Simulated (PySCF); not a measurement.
Species: sum formula SiNHCl3, net charge -1, singlet state. It need not be the lowest isomer of its formula. Whether it binds its extra electron was not tested at this geometry. 
Coordinates optimised at B3LYP-D3(BJ)/def2-TZVP (unnamed code):
```
Si
N 1 1.6095
H 2 1.0130 1 117.20
Cl 1 2.1015 2 111.05 3 -180.00
Cl 1 2.1457 2 119.96 3 61.39
Cl 1 2.1457 2 119.96 3 -61.39
```
Charge -1, spin multiplicity 1.

Dispersion corrections to the total energy (kcal/mol) from the dftd3 and dftd4 libraries through PySCF: D3(BJ) without and D4 with the three-body term, each with the damping fitted for the functional named.

```
functional  D3(BJ)      D4
----------  ------  ------
B2PLYP       -5.09   -4.39
TPSSh        -6.44   -7.66
revPBE           …  -16.02
PBE0             …   -5.36
r2SCAN           …   -1.42
TPSS         -6.85   -8.47
HF          -37.14  -19.62
```

Question: Complete the blanks.

Answer: 
- revPBE, D3(BJ): -12.01
- PBE0, D3(BJ): -4.78
- r2SCAN, D3(BJ): -1.43
